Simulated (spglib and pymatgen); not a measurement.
Space group Cc (No. 9); a = 8.8065 Å, b = 5.0639 Å, c = 6.0099 Å, α = γ = 90.00°, β = 119.10°

| atom | site | symmetry | x | y | z |
|---|---|---|---|---|---|
| Li | 4a | 1 | 0.3556 | 0.5840 | 0.3194 |
| Zn | 4a | 1 | 0.1921 | 0.0867 | 0.3260 |
| B | 4a | 1 | 0.0023 | 0.5890 | 0.2482 |
| O | 4a | 1 | 0.4926 | 0.3609 | 0.2291 |
| O | 4a | 1 | 0.1457 | 0.4559 | 0.2829 |
| O | 4a | 1 | 0.3523 | 0.0502 | 0.7095 |

**Question.** Do the factor-group analysis of the Γ-point phonons.

**Answer.** Point group m, 12 atoms in the primitive cell, 36 modes. Γ = 18A' + 18A''. Acoustic: 2A' + A''. IR active: 16A' + 17A''. Raman active: 16A' + 17A''. Silent: none. (Labels as in phonopy's character tables, standard setting.)

Structure: Materials Project mp-1222376, relaxed with DFT. (spglib and pymatgen; tolerance 0.01 Å.)
